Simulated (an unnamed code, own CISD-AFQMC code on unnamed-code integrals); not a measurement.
AlClF, SMILES `[F][Al-][Cl]` (lower singlet) (charge -1, multiplicity 1). This singlet lies 1.95 eV below the relaxed triplet at the level frozen-core CCSD(T)/aug-cc-pVTZ // PBE0-D3(BJ)/def2-TZVPD (unnamed code).

Z-matrix (Å, degrees):
```
Al
F 1 1.7154
Cl 1 2.3094 2 99.46
```
Charge -1, spin multiplicity 1.

Frozen-core correlation energies in aug-cc-pVDZ at a geometry from PBE0-D3(BJ)/def2-TZVPD, on an HF energy of -801.04643 Ha (<S^2> = 0.00, restricted and unstable towards unrestricted orbitals). Wave-function levels are from the unnamed code, the walk from an own CISD-AFQMC code on the unnamed code integrals (time step 0.005/Ha, trial state from CCSD amplitudes, largest double 0.12).

| level | correlation energy (mHa) |
|---|---|
| MP2 | -422.3 |
| CCSD | -443.5 |
| CCSD(T) | -455.4 |

Q: What correlation energy does phaseless AFQMC give, and where does it lie among these levels?

A: -457.1 ± 0.4 mHa (one standard error). AFQMC minus each level: MP2 -34.8 mHa, CCSD -13.6 mHa, CCSD(T) -1.7 mHa.
